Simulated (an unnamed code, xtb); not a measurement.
One start relaxed at several levels (xtb for GFN2-xTB, else the unnamed code in def2-TZVP; the unnamed code runs restricted): [C4H9Si]+ (intended: bonds 1 C–C, 9 C–H, 3 C–Si), every atom displaced at random, sigma 0.10 A.

```xyz
14

C      0.2711     1.5657    -1.7708
C     -0.4634     1.1886    -1.0551
Si    -0.2020    -0.3111     0.0958
C     -1.2863    -0.2203     1.8847
C      1.3237    -1.5191     0.2650
H      1.3980     1.2926    -1.9573
H      0.1598     2.3459    -2.5595
H     -1.4105     1.6101    -1.1548
H     -1.7603    -1.2404     1.7052
H     -0.8976    -0.1757     2.7911
H     -1.9922     0.3607     1.7940
H      2.2200    -0.8807     0.3962
H      1.5493    -1.5992    -0.9576
H      1.0904    -2.4170     0.5232
```
Charge +1, spin multiplicity 1.

Bonds are judged by distance (1.2 times the sum of covalent radii, 1.32 for bridging hydrogen, 1.5 where pieces are held stiffly; atoms across a flat four-ring of two O, N, S or halogen bridges, and doubly bridged s-block atoms, are not joined).

```csv
level,first stationary point,lowering from it (kcal/mol),final structure,point group,C–C bonds (Å),C–Si bonds (Å),C–H bonds (Å),lowest mode (cm⁻¹),"rough cost (core-s, shared machine)"
GFN2-xTB,minimum,0.0,same bonds,C1,1.334,1.868 to 1.880,1.078 to 1.091,21,-
PBE,minimum,0.0,same bonds,C1,1.352,1.816 to 1.838,1.093 to 1.106,40,600
PBE0,minimum,0.0,same bonds,C1,?,?,?,40,1000
```

Question: Estimate the withheld PBE0 entries.

Answer: 
- PBE0, C–C bonds (Å): 1.342
- PBE0, C–Si bonds (Å): 1.802 to 1.826
- PBE0, C–H bonds (Å): 1.086 to 1.099
